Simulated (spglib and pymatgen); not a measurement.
# BiPd: a form to analyse

```
BiPd
1.0
    4.28082     0.00000     0.00000
   -2.14041     3.70730     0.00000
    0.00000     0.00000     5.69780
Bi Pd
2 2
Direct
  0.33333   0.66667   0.25000
  0.66667   0.33333   0.75000
  0.00000   0.00000   0.50000
  0.00000   0.00000   0.00000
```

**Question.** Compute the reciprocal basis b1, b2, b3 (a_i·b_j = 2π δ_ij).

**Answer.** rows in 1/Å:
```
1.4678  0.8474  0.0000
0.0000  1.6948  0.0000
0.0000  0.0000  1.1027
```

Zone volume 2.743 Å⁻³.

**Question.** How many irreducible k-points remain of a Γ-centred 12×12×8 mesh, with time reversal?

**Answer.** 95 of 1152.

The structure is the DFT-relaxed one (GGA, GGA+U or r2SCAN) of Materials Project entry mp-1008488. Analysis: spglib and pymatgen, 0.01 Å.
